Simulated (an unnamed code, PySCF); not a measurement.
Gas-phase reaction in SMILES: CC(C)O [propan-2-ol] -> CCOC [methoxyethane]
Each molecule is optimised on its own at B3LYP-D3(BJ)/def2-TZVP (unnamed code), one conformer each, not searched for the lowest.

Wanted: isomerisation energy (enthalpy at 298 K, with B3LYP-D3(BJ) rigid-rotor harmonic-oscillator terms from PySCF), in kcal/mol. Correlated levels leave the core frozen unless marked. No spin-orbit coupling. No relativistic terms. CBS(X,Y): correlation extrapolated as X^-3; Hartree-Fock from the larger set. [CCSD(T)-MP2]/basis is that difference in the basis named.

From measured enthalpies of formation at 298 K: 13.5 kcal/mol (CC(C)O -65.2, ATcT 1.112; CCOC -51.7, G2/97 table). It holds spin-orbit effects, and any other conformers, which the calculations lack, and core correlation, which the frozen-core levels lack. This is an older compilation, not checked against later work.

```tsv
level	program	isomerisation energy (kcal/mol)	error against measurement
BHLYP/def2-TZVPD	unnamed code	10.6	-2.9
r2SCANh-D4/def2-TZVPD	unnamed code + dftd4	12.1	-1.4
LC-wPBE/def2-TZVPD	unnamed code	12.3	-1.2
wB97X-V/def2-TZVPD	unnamed code	11.6	-1.9
B2PLYP-D4/def2-TZVPD	unnamed code + dftd4	11.6	-1.9
SCS-MP2/6-31G*	unnamed code	9.0	-4.5
CCSD/6-31G*	unnamed code	9.1	-4.4
CCSD(T)/6-31G	unnamed code	12.6	-0.9
CCSD(T)/cc-pVDZ	unnamed code	11.7	-1.8
RI-MP2/CBS(cc-pVTZ,cc-pVQZ)+[CCSD(T)-MP2]/cc-pVTZ	unnamed code	13.2	-0.3
```
